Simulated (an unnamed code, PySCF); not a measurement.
Constitutional and geometric isomers with formula C2H5NO. Gas-phase values, no solvent. One relaxed conformer stands for each flexible species; it need not be the lowest. Strings in code marks are SMILES. Quantity: electronic energy of isomers of C2H5NO relative to `CC(N)=O` (O–C–N–H torsion 180°). Level 1: PBE-D3(BJ)/def2-TZVP // B3LYP-D3(BJ)/def2-TZVP (PySCF). Level 2: frozen-core CCSD(T)/cc-pVTZ // B3LYP-D3(BJ)/def2-TZVP (unnamed code).

```json
[
 {"case": "`CNC=O` (C–N–C–O torsion 0°)", "level 1 (kcal/mol)": "9.6", "level 2 (kcal/mol)": "10.3"},
 {"case": "`[H]/N=C(\\C)O` (N–C–O–H torsion 0°)", "level 1 (kcal/mol)": "12.4", "level 2 (kcal/mol)": "10.0"},
 {"case": "`C=C(N)O` (O–C–N–H torsion 177°, N–C–O–H torsion -30°)", "level 1 (kcal/mol)": "26.3", "level 2 (kcal/mol)": "24.7"},
 {"case": "`[H]/N=C\\OC` (C–O–C–N torsion 0°)", "level 1 (kcal/mol)": "30.2", "level 2 (kcal/mol)": "28.2"},
 {"case": "`[H]/N=C\\CO` (N–C–C–O torsion -4°, C–C–O–H torsion -74°)", "level 1 (kcal/mol)": "34.8", "level 2 (kcal/mol)": "withheld"},
 {"case": "`C=NCO` (C–N–C–O torsion -130°, N–C–O–H torsion -47°)", "level 1 (kcal/mol)": "39.7", "level 2 (kcal/mol)": "35.7"},
 {"case": "`C1NCO1`", "level 1 (kcal/mol)": "53.2", "level 2 (kcal/mol)": "50.7"}
]
```

**Question.** Fit level 2 = a + b·x to the 6 complete rows by least squares, with x = level 1 in kcal/mol. Give a, b and the rms residual, and predict the withheld value.

**Answer.** Means of the 6 rows: x̄ = 28.567, ȳ = 26.6 kcal/mol. Σ(x − x̄)² = 1359.7 and Σ(x − x̄)(y − ȳ) = 1279.4, so b = 0.941 and a = ȳ − b·x̄ = -0.28 kcal/mol. The rms residual is 1.09 kcal/mol. At x = 34.8 the line gives 32.5 kcal/mol. The run for `[H]/N=C\CO` (N–C–C–O torsion -4°, C–C–O–H torsion -74°) gave 30.6 kcal/mol, so the line is off by 1.9 kcal/mol, within twice the rms residual.

Codes: unnamed code, PySCF.
